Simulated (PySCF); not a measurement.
Job for PySCF: R-BP86/6-31G* on C2H8BN (SMILES CBNC).

```python
from pyscf import gto, scf, dft, mp
from pyscf.data.elements import chemcore

mol = gto.M(
    atom='''
    C     1.94887991    0.44665348   -0.11941248
    B     0.42300164    0.50285351    0.25661547
    N    -0.48350934   -0.44563993   -0.20637197
    C    -1.90887119   -0.50538599    0.06605229
    H     2.25499115    1.36837759   -0.62490099
    H     2.56602881    0.38729202    0.78300548
    H     2.21991391   -0.39363328   -0.76490937
    H    -0.00889484    1.37250371    0.95971509
    H    -0.15110344   -1.19137571   -0.80103170
    H    -2.18215654   -1.43486739    0.57343135
    H    -2.49682997   -0.43528516   -0.85343854
    H    -2.18145009    0.32850717    0.71034052
    ''',
    basis='6-31g*',
    cart=True,
    charge=0, spin=0, verbose=3, max_memory=1800)
mf = dft.RKS(mol, xc='b88,p86')
mf.conv_tol = 1e-8
mf.max_cycle = 100
mf.kernel()
if not mf.converged:
    mf = mf.newton().run(mf.mo_coeff, mf.mo_occ)
```

The log:

```
converged SCF energy = -160.656757627312
```

Self-consistency was reached.

Cost: around 11 core-seconds (rough).
